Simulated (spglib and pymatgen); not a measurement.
Space group I-43m (No. 217); a = 7.3273 Å, b = 7.3273 Å, c = 7.3273 Å, α = 90.00°, β = 90.00°, γ = 90.00°

| atom | site | symmetry | x | y | z |
|---|---|---|---|---|---|
| Ca | 6b | -42.m | 0.0000 | 0.0000 | 0.5000 |
| Ga | 8c | .3m | 0.1950 | 0.1950 | 0.1950 |
| Ni | 8c | .3m | 0.3775 | 0.3775 | 0.3775 |

What layers does a cut along (110) meet, and what is the surface unit cell?

Surface mesh 6.346 Å × 6.346 Å, angle 109.5°, area 37.96 Å². The stacking repeats (up to a lateral shift) every 5.181 Å. Layers (atoms within 0.1 Å grouped), per mesh:

| layer | height (Å) | atoms | gap to next (Å) |
|---|---|---|---|
| 1 | 0.00 | Ni | 0.75 |
| 2 | 0.75 | Ga | 0.57 |
| 3 | 1.32 | Ca2 | 0.57 |
| 4 | 1.89 | Ga | 0.75 |
| 5 | 2.64 | Ni | 1.27 |
| 6 | 3.91 | Ni2 Ca Ga2 | 1.27 |

The structure is the DFT-relaxed one (GGA, GGA+U or r2SCAN) of Materials Project entry mp-11285. By spglib and pymatgen, symprec 0.01 Å.
